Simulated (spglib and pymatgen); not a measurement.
Space group R-3m, hexagonal axes (No. 166); a = b = 3.4969 Å, c = 17.0351 Å, α = β = 90.00°, γ = 120.00°

```json
[
 {"atom": "Ho", "site": "3b", "symmetry": "-3m", "x": "0.0000", "y": "0.0000", "z": "0.5000"},
 {"atom": "Cu", "site": "3a", "symmetry": "-3m", "x": "0.0000", "y": "0.0000", "z": "0.0000"},
 {"atom": "O", "site": "6c", "symmetry": "3m", "x": "0.0000", "y": "0.0000", "z": "0.1064"}
]
```

Expand the sites to the full conventional cell.

12 atoms, in fractional coordinates:

```csv
atom,x,y,z
Ho,0.0000,0.0000,0.5000
Ho,0.3333,0.6667,0.1667
Ho,0.6667,0.3333,0.8333
Cu,0.0000,0.0000,0.0000
Cu,0.3333,0.6667,0.6667
Cu,0.6667,0.3333,0.3333
O,0.0000,0.0000,0.1064
O,0.0000,0.0000,0.8936
O,0.3333,0.6667,0.5603
O,0.3333,0.6667,0.7731
O,0.6667,0.3333,0.2269
O,0.6667,0.3333,0.4397
```

Structure: Materials Project mp-754472, relaxed with DFT. By spglib and pymatgen, symprec 0.01 Å.
